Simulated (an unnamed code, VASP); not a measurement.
# Sn2SeS3 (1T-SnS2 under 1T-SnSSe, AB) in two plane-wave programs, part 2 of 2

Wanted: the spread between two codes on one cell, functional and k mesh. Of the first pair: The structure shown is the start of the unnamed-code relaxation below; VASP solves that cell, so the two are compared at the walk's first step.

VASP 6.6.1 and the unnamed code.

So far: The starting structure; the unnamed code: relaxation, PBE with D3(BJ); VASP: single point, PBE with D3(BJ), start cell, pair 1.

### Step 3. VASP: single point, PBE with D3(BJ), start cell, pair 1 (continued)

Level of this step: PBE with D3(BJ); plane waves and PAW (S, Sn_d, Se) (VASP).

Numbers of over 12 decimals in the logs are rounded to 6 here.

From OUTCAR (step 3):

```text
ion  position               nearest neighbor table
   1  0.667  0.333  0.423-   4 2.34   4 2.34   4 2.34
   2  0.333  0.667  0.463-   4 2.34   4 2.34   4 2.34
   3  0.667  0.333  0.577-   5 2.34   5 2.34   5 2.34
   4  0.000  0.000  0.443-   1 2.34   2 2.34   1 2.34   1 2.34   2 2.34   2 2.34
   5  0.333  0.667  0.557-   3 2.34   3 2.34   3 2.34   6 2.45   6 2.45   6 2.45
   6  0.000  0.000  0.531-   5 2.45   5 2.45   5 2.45

  LATTYP: Found a hexagonal cell.
 ALAT       =     3.7425000000
 C/A-ratio  =    11.9740916500

 Subroutine GETGRP returns: Found  6 space group operations
 (whereof  6 operations were pure point group operations)

The static configuration has the point symmetry C_3v.

 Found     19 irreducible k-points:

   k-points           NKPTS =     19   k-points in BZ     NKDIM =     19   number of bands    NBANDS=     32

   dimension x,y,z NGX =    24 NGY =   24 NGZ =  294
   dimension x,y,z NGXF=    48 NGYF=   48 NGZF=  588

   ENCUT  =  400.0 eV  29.40 Ry    5.42 a.u.   6.10  6.10 73.08*2*pi/ulx,y,z

   NELECT =      52.0000    total number of electrons

 k-points in reciprocal lattice and weights: Automatic mesh
   0.00000000  0.00000000  0.00000000       0.007
   0.08333333  0.00000000  0.00000000       0.042
   0.16666667  0.00000000  0.00000000       0.042
   0.25000000 -0.00000000  0.00000000       0.042
   0.33333333 -0.00000000  0.00000000       0.042
   0.41666667  0.00000000  0.00000000       0.042
   0.50000000 -0.00000000  0.00000000       0.021
   0.08333333  0.08333333  0.00000000       0.042
   0.16666667  0.08333333  0.00000000       0.083
[...]
0.33333333  0.25000000  0.00000000       0.083
   0.33333333  0.33333333  0.00000000       0.014

 dipolmoment           0.000000      0.000000     -0.010847 electrons x Angstroem

 average (electrostatic) potential at core
       1 -93.9547       2 -93.9911       3 -94.1666       4-109.9476       5-110.0913
       6 -60.5878

 E-fermi :  -2.3586

 k-point     1 :       0.0000    0.0000    0.0000
  band No.  band energies     occupation
    ...
     22      -5.4438      2.00000
     23      -4.6415      2.00000
     24      -4.6208      2.00000
     25      -4.6208      2.00000
     26      -3.8863      2.00000
     27      -1.8155      0.00004
     28      -1.3335      0.00000
     29      -0.0344      0.00000
     30       0.5013      0.00000
     31       1.3078      0.00000
    ...

 k-point     2 :       0.0833    0.0000    0.0000
  band No.  band energies     occupation
    ...
     22      -4.8960      2.00000
     23      -4.8591      2.00000
     24      -4.3286      2.00000
     25      -4.0435      2.00000
     26      -3.4962      2.00000
     27      -1.3031      0.00000
     28      -0.9604      0.00000
     29       0.1233      0.00000
     30       0.5572      0.00000
     31       1.1719      0.00000
    ...

 k-point     3 :       0.1667    0.0000    0.0000
  band No.  band energies     occupation
    ...
     22      -5.0454      2.00000
     23      -4.2946      2.00000
     24      -3.9277      2.00000
     25      -3.5933      2.00000
     26      -3.1557      2.00000
     27      -0.6811      0.00000
     28      -0.5036      0.00000
     29       0.3198      0.00000
     30       0.7515      0.00000
     31       1.6370      0.00000
    ...

 Edisp (eV)   -1.90475

  Total      31.85711    31.85711    21.34799    -0.00000     0.00000     0.00000
  in kB      93.89843    93.89842    62.92293    -0.00000     0.00000     0.00000
  external pressure =       83.57 kB  Pullay stress =        0.00 kB

  energy-cutoff  :      400.00
  volume of cell :      543.57
      direct lattice vectors                 reciprocal lattice vectors
     3.742500000  0.000000000  0.000000000     0.267201069  0.154268613  0.000000000
    -1.871250000  3.241100000  0.000000000     0.000000000  0.308537225  0.000000000
     0.000000000  0.000000000 44.813038000     0.000000000  0.000000000  0.022314934

 POSITION                                       TOTAL-FORCE (eV/Angst)
 -----------------------------------------------------------------------------------
      1.87125      1.08037     18.95000        -0.000000     -0.000000     -5.503290
      0.00000      2.16073     20.76517        -0.000000      0.000000      5.479230
      1.87125      1.08037     25.86304         0.000000      0.000000      5.607796
      0.00000      0.00000     19.85758        -0.000000      0.000000      0.051691
      0.00000      2.16073     24.96861        -0.000000      0.000000      0.058619
      0.00000      0.00000     23.81517        -0.000000      0.000000     -5.694046
 -----------------------------------------------------------------------------------
    total drift:                               -0.000001     -0.000025      0.001976

  FREE ENERGIE OF THE ION-ELECTRON SYSTEM (eV)
  ---------------------------------------------------
  free  energy   TOTEN  =       -21.2948306813 eV

  energy  without entropy=      -21.2948303136  energy(sigma->0) =      -21.29483050

 vacuum level on the upper side and lower side of the slab         2.679         2.841

 total charge
# of ion       s       p       d       tot
------------------------------------------
    1        1.360   2.515   0.000   3.875
    2        1.362   2.511   0.000   3.873
    3        1.359   2.521   0.000   3.880
    4        1.024   1.359  10.347  12.730
    5        1.039   1.371  10.323  12.733
    6        1.479   2.531   0.057   4.067
--------------------------------------------------
tot          7.623  12.807  20.727  41.157

[... 3 further parts left out ...]
```

### Step 4. Differences

Known differences besides the potentials themselves: the unnamed code cuts the interaction across the vacuum, VASP repeats the sheet with a dipole correction (LDIPOL); the data sets hold 62 valence electrons in the unnamed code (on its default PAW (the set named soft_2) files) and 52 in VASP; the cutoff is 420 eV in the unnamed code and 400 eV in VASP. Total energies have different zeros and are not compared.

Forces (eV/Å; atoms numbered as in POSCAR):

| atom | unnamed code x, y, z | VASP x, y, z |
| --- | --- | --- |
| S1 | 0.000, 0.000, -5.520 | 0.000, 0.000, -5.503 |
| S2 | 0.000, 0.000, 5.497 | 0.000, 0.000, 5.479 |
| S3 | 0.000, 0.000, 5.616 | 0.000, 0.000, 5.608 |
| Sn4 | 0.000, 0.000, 0.051 | 0.000, 0.000, 0.052 |
| Sn5 | 0.000, 0.000, 0.030 | 0.000, 0.000, 0.059 |
| Se6 | 0.000, 0.000, -5.675 | 0.000, 0.000, -5.694 |

The forces differ by 10 meV/Å r.m.s., which is 0.4 % of the r.m.s. force of 2.627 eV/Å (both taken over all components). Where the cell holds vacuum, a pressure given here is an average over it and none of the material.

### Step 5. The unnamed code: relaxation, PBE with D3(BJ)

This run makes the geometry at which the two programs are then compared.

The structure compared here is the end of the unnamed-code relaxation.

This is the run of step 2 again, met here at its other cell.

### Step 6. VASP: single point, PBE with D3(BJ), relaxed cell, pair 2

The same cell, functional, mesh and smearing now go to VASP, with its own data sets.

Input file INCAR:

```
SYSTEM = Sn2SeS3
PREC = Accurate
ENCUT = 400
EDIFF = 1E-06
NELM = 120
ISMEAR = -1
SIGMA = 0.05
LREAL = .FALSE.
ALGO = Normal
GGA = PE
IVDW = 12
NBANDS = 32
LORBIT = 11
LWAVE = .FALSE.
LCHARG = .FALSE.
ISIF = 2
LDIPOL = .TRUE.
IDIPOL = 3
DIPOL = 0.5 0.5 0.499
LVHAR = .TRUE.
LASPH = .TRUE.
GGA_COMPAT = .FALSE.
EFERMI = MIDGAP
NELMDL = -8
KPAR = 2
```

Input file POSCAR:

```
Sn2SeS3
1.0
    3.7077114888      0.0000000000      0.0000000000
   -1.8538557444      3.2109723392      0.0000000000
    0.0000000000      0.0000000000     44.8130378643
S Sn Se
3 2 1
Direct
    0.6666666667      0.3333333333      0.3987323736
    0.3333333333      0.6666666667      0.4641959118
    0.6666666667      0.3333333333      0.6009501714
    0.0000000000      0.0000000000      0.4314725261
    0.3333333333      0.6666666667      0.5680568013
    0.0000000000      0.0000000000      0.5316930176
```

Input file KPOINTS:

```
Automatic mesh
0
Gamma
12 12 1
0 0 0
```

Potentials, in the order of the species: S, Sn_d and Se (PBE family, release 64).

Launch:

```console
> mpirun -np 2 vasp_std
```

The program printed:

```text
[... set-up lines as in an earlier step ...]
 entering main loop
       N       E                     dE             d eps       ncg     rms          rms(c)
DAV:   1     0.383184896141E+03    0.38318E+03   -0.19738E+04  1536   0.109E+03
DAV:   2     0.243549009946E+02   -0.35883E+03   -0.35264E+03  1600   0.266E+02
DAV:   3    -0.244682044123E+02   -0.48823E+02   -0.48512E+02  1456   0.119E+02
DAV:   4    -0.264839111759E+02   -0.20157E+01   -0.20071E+01  1600   0.284E+01
[...]
DAV:  24    -0.256305220550E+02   -0.18094E-05   -0.54938E-08   976   0.917E-04    0.383E-04
DAV:  25    -0.256305237592E+02   -0.17041E-05   -0.16547E-08   960   0.586E-04    0.189E-04
DAV:  26    -0.256305245311E+02   -0.77190E-06   -0.66622E-09   920   0.373E-04
   1 F= -.27321825E+02 E0= -.27321735E+02  d E =-.180104E-03
```

Hardware: 2 MPI ranks of Intel Xeon Platinum 8488C (Sapphire Rapids), shared host.

Parts of OUTCAR (step 6):

```text
 Edisp (eV)   -1.69130

  Total      -0.10852    -0.10852    -0.03447    -0.00000     0.00000     0.00000
  in kB      -0.32589    -0.32589    -0.10352    -0.00000     0.00000     0.00000
  external pressure =       -0.25 kB  Pullay stress =        0.00 kB

 POSITION                                       TOTAL-FORCE (eV/Angst)
 -----------------------------------------------------------------------------------
      1.85386      1.07032     17.86841        -0.000000      0.000000      0.003591
     -0.00000      2.14065     20.80203        -0.000000      0.000000     -0.005521
      1.85386      1.07032     26.93040         0.000000      0.000000     -0.000626
      0.00000      0.00000     19.33559        -0.000000      0.000000      0.000067
     -0.00000      2.14065     25.45635        -0.000000      0.000000      0.015581
      0.00000      0.00000     23.82678         0.000000     -0.000000     -0.013092
 -----------------------------------------------------------------------------------
    total drift:                               -0.000000      0.000000      0.000300

  FREE ENERGIE OF THE ION-ELECTRON SYSTEM (eV)
  ---------------------------------------------------
  free  energy   TOTEN  =       -27.3218249569 eV

  energy  without entropy=      -27.3216448527  energy(sigma->0) =      -27.32173490

[... 1 part as in an earlier step ...]

[... 2 further parts left out ...]
[key lines of the parts left out:]
E-fermi :  -2.8753
```

### Step 7. Comparison

What differs besides the data sets and the points named for the pairs above, as far as they apply: the data sets hold 62 valence electrons in the unnamed code (on its default PAW (the set named soft_2) files) and 52 in VASP. Total energies have different zeros and are not compared.

The two programs side by side:

| quantity | unnamed code | VASP | difference |
| --- | --- | --- | --- |
| gap on the k mesh (eV) | 0.550 | 0.557 | -0.006 |

The largest component of a force difference here is 14 meV/Å. A gap on the mesh is an upper bound, since the band edges may lie between its points. Where the cell holds vacuum, a pressure given here is an average over it and none of the material.

### Step 8. Summary of results

| Quantity | Value |
| --- | --- |
| r.m.s. force difference (single point, PBE with D3(BJ), start cell, pair 1) | 0.39 % of the r.m.s. force |
| difference in gap on the k mesh (single point, PBE with D3(BJ), relaxed cell, pair 2) | -0.0064 eV |

What this shows: The r.m.s. force difference is 0.39 % of the r.m.s. force (single point, PBE with D3(BJ), start cell, pair 1), within the 3 % picked in this series as the mark of a large difference. The data sets hold unlike numbers of valence electrons (62 in the unnamed code and 52 in VASP), so part of the differences may come from the potentials. How closely two codes agree says nothing of how well the functional describes the real material.

[Lines on the potential files, build, host, timing and source positions are cut from VASP's logs without a mark.]

[Logs are printed without paths, hosts, clocks, repeated set-up lines and the standing remarks that a program may print on its own settings, such as how far it seeks lower states.]

[Hosts, paths, dates, database ids (printed as entryN), source tags and the programs' standing remarks are cut or masked in the printed files.]

[VASP runs that did not converge can be left out without a line of their own.]
